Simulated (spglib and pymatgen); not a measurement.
Space group P2₁/m (No. 11); a = 7.009 Å, b = 7.024 Å, c = 8.432 Å, α = 90.00°, β = 107.81°, γ = 90.00°

```csv
atom,site,symmetry,x,y,z
Eu,2e,m,0.2716,0.2500,0.9437
Eu,2e,m,0.2482,0.2500,0.4367
Ge,2e,m,0.2693,0.7500,0.1967
Se,4f,1,0.5015,0.0087,0.2577
Se,2e,m,0.9137,0.2500,0.0928
Se,2e,m,0.0753,0.7500,0.3855
```

Question: Do the factor-group analysis of the Γ-point phonons.

Answer: Point group 2/m, 14 atoms in the primitive cell, 42 modes. Γ = 13Ag + 8Bg + 8Au + 13Bu. Acoustic: Au + 2Bu. IR active: 7Au + 11Bu. Raman active: 13Ag + 8Bg. Silent: none. (Labels as in phonopy's character tables, standard setting.)

Question: Which tensor components does the point group allow?

Answer: 
* **Point group**: 2/m
* **Centre of inversion**: yes
* **Chiral (Sohncke) group**: no
* **Spontaneous polarisation**: forbidden
* **Dielectric tensor**: 4 independent; non-zero ε11, ε22, ε33, ε13
* **Piezoelectric tensor**: all zero
* **Elastic tensor**: 13 independent; non-zero C11, C12, C13, C15, C22, C23, C25, C33, C35, C44, C46, C55, C66

(Cartesian frame: b along y, a along x; Voigt indices.)

The structure is the DFT-relaxed one (GGA, GGA+U or r2SCAN) of Materials Project entry mp-505740. Worked out with spglib and pymatgen to 0.01 Å.
